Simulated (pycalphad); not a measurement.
CALPHAD calculation (pycalphad, COST 507 light-alloy database (1999)), 1 atm. These are 1990s assessments: newer ones move some temperatures and phases. The system is extrapolated from its subsystems; higher-order compounds may be missing. Amounts are mole fractions of atoms.

### Question
Give the equilibrium state of Al-11.28Fe-11.7Cu (wt.%) at 890 K.

### Answer
liquid, fraction 0.744, with 0.42 Fe, 16.3 Cu wt.%; AL13FE4, fraction 0.256, with 39.1 Fe, no Cu wt.%.

### Question
Give the equilibrium state of Al-11.28Fe-11.7Cu (wt.%) at 770 K.

### Answer
fcc, fraction 0.589, with 0.01 Fe, 3.7 Cu wt.%; AL13FE4, fraction 0.264, with 39.0 Fe, no Cu wt.%; ALCU_THETA, fraction 0.147, with no Fe, 52.8 Cu wt.%.

Database names, with the compositions (at.%) that they take in these runs: AL13FE4: Al 76 Fe 24; ALCU_THETA: Al 67 Cu 32. An entry "none" or "no" means that the model of the phase leaves that element out.
